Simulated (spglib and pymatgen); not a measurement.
CaCrF5: monoclinic, a = 8.9837 Å, b = 6.4601 Å, c = 7.5312 Å, α = 90.00°, β = 114.92°, γ = 90.00°.

Task: Compute d for (321) and (310) and their interplanar angle.

Result: d(321) = 1.831 Å, d(310) = 2.504 Å, angle between normals 19.0°; both lie in the zone [-1 3 -3].

Task: Compute d for (210) and (223) and their interplanar angle.

Result: d(210) = 3.446 Å, d(223) = 1.508 Å, angle between normals 37.1°; both lie in the zone [3 -6 2].

Task: Compute d for (2 0 -1) and (3 -1 0) and their interplanar angle.

Result: d(2 0 -1) = 4.410 Å, d(3 -1 0) = 2.504 Å, angle between normals 41.6°; both lie in the zone [-1 -3 -2].

Structure: Materials Project mp-556748, relaxed with DFT. Worked out with spglib and pymatgen to 0.01 Å.
